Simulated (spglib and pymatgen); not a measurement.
# CsFe(MoO$_{4}$)$_{2}$: one structure

A powder of CsFe(MoO$_{4}$)$_{2}$ is trigonal.

Simulated powder pattern, Mo Kα, λ = 0.71073 Å (kinematic, ideal powder, no thermal factors, no anomalous dispersion; the 18 strongest lines at most, above 1 %, up to 2θ = 45°):

| 2θ (°) | I/Imax (%) |
|---|---|
| 8.12 | 14 |
| 9.47 | 100 |
| 12.71 | 81 |
| 14.08 | 62 |
| 14.67 | 12 |
| 17.00 | 13 |
| 19.01 | 29 |
| 20.38 | 11 |
| 21.24 | 14 |
| 22.14 | 22 |
| 23.74 | 31 |
| 24.21 | 16 |
| 24.51 | 13 |
| 25.58 | 8.5 |
| 28.38 | 14 |
| 29.31 | 11 |
| 29.98 | 8.3 |
| 31.20 | 13 |

Q: Index the lines and give the lattice centring and cell parameters.

A: Centring P, a = 5.7988 Å, b = 5.7988 Å, c = 8.3525 Å, α = 90.00°, β = 90.00°, γ = 120.00°. Lines: 8.12° (1 0 -1 0), 9.47° (1 0 -1 1)+(0 1 -1 1), 12.71° (0 1 -1 2)+(1 0 -1 2), 14.08° (1 1 -2 0), 14.67° (0003), 17.00° (0 2 -2 1), 19.01° (0 2 -2 2)+(2 0 -2 2), 20.38° (1 1 -2 3), 21.24° (1 0 -1 4)+(0 1 -1 4), 22.14° (2 1 -3 1)+(1 2 -3 1), 23.74° (1 2 -3 2)+(2 1 -3 2), 24.21° (1 1 -2 4), 24.51° (3 0 -3 0), 25.58° (0 2 -2 4)+(2 0 -2 4), 28.38° (2 2 -4 0), 29.31° (2 1 -3 4)+(1 2 -3 4), 29.98° (1 3 -4 1)+(3 1 -4 1), 31.20° (3 1 -4 2)+(1 3 -4 2). The structure behind the pattern has space group P-3m1 (No. 164); the lines alone need not fix it.

Coordinates from mp-1104989 of the Materials Project (computed, not measured). (spglib and pymatgen; tolerance 0.01 Å.)
